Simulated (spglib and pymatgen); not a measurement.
Film: LuZnSn, P6₃/mmc (No. 194), a = b = 4.4001 Å, c = 15.7521 Å, α = β = 90.00°, γ = 120.00°.

Substrate: CaF2, Fm-3m (No. 225), a = b = c = 5.5160 Å, α = β = γ = 90.00°; face (001).

### Question
How well do low-index faces of LuZnSn match CaF2 (001)? Give a small common cell within about 3 % in length and 1 % in angle.

### Answer
One answer among several that fit: lattice matching after Zur and McGill, cells up to 250 Å², about 3 % in length and 1 % in angle, strain as put on the film; geometry alone, chemistry at the interface ignored.

| film face | film meshes | substrate meshes | area (Å²) | side 1 (Å) | side 2 (Å) | angle (°) | strain 1 (%) | strain 2 (%) |
|---|---|---|---|---|---|---|---|---|
| (001) | 7 | 8 | 121.7 | 7.80 | 16.08 | 76.0 | +2.4 | +1.4 |
| (100) | none | – | – | – | – | – | – | – |
| (110) | 1 | 8 | 121.7 | 7.80 | 15.60 | 90.0 | +2.4 | -1.0 |
| (101) | none | – | – | – | – | – | – | – |

CaF2: Coordinates from mp-2741 of the Materials Project (computed, not measured).

The structure is the DFT-relaxed one (GGA, GGA+U or r2SCAN) of Materials Project entry mp-1210661. Analysis: spglib and pymatgen, 0.01 Å.
